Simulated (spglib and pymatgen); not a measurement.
```cif
data_Ag4F24Fe4K8
_chemical_formula_sum 'K8 Fe4 Ag4 F24'
_space_group_name_H-M_alt 'Fm-3m'
_space_group_IT_number 225
_space_group_name_Hall '-F 4 2 3'
_cell_length_a 8.73234
_cell_length_b 8.73234
_cell_length_c 8.73234
_cell_angle_alpha 90.000
_cell_angle_beta 90.000
_cell_angle_gamma 90.000
loop_
_atom_site_label
_atom_site_type_symbol
_atom_site_symmetry_multiplicity
_atom_site_Wyckoff_symbol
_atom_site_fract_x
_atom_site_fract_y
_atom_site_fract_z
_atom_site_occupancy
K1 K 8 c 0.25000 0.25000 0.25000 1
Fe1 Fe 4 a 0.00000 0.00000 0.00000 1
Ag1 Ag 4 b 0.50000 0.50000 0.50000 1
F1 F 24 e 0.00000 0.00000 0.22520 1
```

Question: How many optical modes are there at Γ, of which symmetry, and which show in IR and Raman spectra?

Answer: Point group m-3m, 10 atoms in the primitive cell, 30 modes. Γ = A1g + Eg + T1g + 2T2g + 5T1u + T2u. Acoustic: T1u. IR active: 4T1u. Raman active: A1g + Eg + 2T2g. Silent: T1g + T2u. (Labels as in phonopy's character tables, standard setting.)

Structure: Materials Project mp-1112286, relaxed with DFT. Worked out with spglib and pymatgen to 0.01 Å.
